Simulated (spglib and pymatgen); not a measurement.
Space group P-3m1 (No. 164); a = b = 4.000 Å, c = 6.996 Å, α = β = 90.00°, γ = 120.00°

```json
[
 {"atom": "Ca", "site": "1a", "symmetry": "-3m.", "x": "0.0000", "y": "0.0000", "z": "0.0000"},
 {"atom": "Mn", "site": "2d", "symmetry": "3m.", "x": "0.6667", "y": "0.3333", "z": "0.3841"},
 {"atom": "As", "site": "2d", "symmetry": "3m.", "x": "0.3333", "y": "0.6667", "z": "0.2709"}
]
```

### Question
Do the factor-group analysis of the Γ-point phonons.

### Answer
Point group -3m, 5 atoms in the primitive cell, 15 modes. Γ = 2A1g + 2Eg + 3A2u + 3Eu. Acoustic: A2u + Eu. IR active: 2A2u + 2Eu. Raman active: 2A1g + 2Eg. Silent: none. (Labels as in phonopy's character tables, standard setting.)

Structure: Materials Project mp-5498, relaxed with DFT. (spglib and pymatgen; tolerance 0.01 Å.)
